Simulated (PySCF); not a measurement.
Gas-phase reaction: 4 SiH₂F₂ + SF₆ = 4 SiHF₃ + H₂S + 2 HF

Computed with PySCF and rigid-rotor harmonic-oscillator thermochemistry at 1 bar. Table values come from the NASA 1993 polynomials. After a fit of one offset per element over all species, the range-separated, M06-2X, PBE0/def2-QZVP and CCSD(T)/def2-TZVPP enthalpies, where run, lie to one side of the table for SiH₂F₂ (+16 kJ/mol): a fault of the table's entry, another state or a shared error of the levels is possible; this was not checked at source. † marks an energy on the PBE0/def2-TZVP geometry and frequencies. MP2 freezes the core. All species are closed-shell singlets. B3LYP is the form with VWN-RPA correlation. MP2 isn't extrapolated to the basis-set limit; its ΔH°(298 K) is -1108.2 kJ in def2-SVP and -1058.0 kJ in def2-TZVPP. The harmonic model lacks anharmonicity and excited electronic states, which grow with temperature; levels with a mode under 35 cm⁻¹ are left out. The table's entry may be an old estimate for SiH₂F₂, SiHF₃ (not checked at source).

log10 K (1 bar standard state):

```
T (K)  table  B3LYP/def2-TZVP†  BLYP/def2-TZVP†  M06-2X/def2-TZVP†  MP2/def2-TZVPP†  r2SCAN/def2-TZVP†
-----  -----  ----------------  ---------------  -----------------  ---------------  -----------------
500    119.9             123.5            122.9              124.5            127.5              116.0
600    102.8             105.8            105.3              106.6            109.1               99.5
800     81.4              83.6             83.2               84.3             86.2               78.9
1200    59.8              61.4             61.1               61.8             63.0               58.2
2500    37.0              37.7             37.6               37.9             38.5               36.2
```
Ten kJ in ΔG° is worth 1.04 decades in K at 500 K and 0.21 at 2500 K.
